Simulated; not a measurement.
Gas-phase reaction in SMILES: C[Si](C)(F)F [difluoro(dimethyl)silane] → C[Si](C)F + F atom (the F-Si bond at the site shown breaks; other sites are not compared here)
Each molecule is optimised on its own at B3LYP-D3(BJ)/def2-TZVP.

Property: bond dissociation energy (electronic energy difference), in kJ/mol. Cores are frozen in the correlated levels unless marked. UHF or UKS for open shells. Spin-orbit coupling is left out. Non-relativistic. CBS(X,Y): correlation extrapolated as X^-3; Hartree-Fock from the larger set.

CCSD(T)/CBS(cc-pV(T+d)Z,cc-pV(Q+d)Z) gives 701.4 kJ/mol.

Question: Another calculation gave 673.5 kJ/mol. Which level was it?
(A) r2SCAN/def2-TZVPD
(B) HSE06/def2-TZVPD
(C) SVWN5/def2-TZVPD
(D) wB97X-V/def2-TZVPD

Answer: A, r2SCAN/def2-TZVPD. The others give 768.9 (SVWN5), 686.2 (wB97X-V), 662.5 (HSE06) kJ/mol.
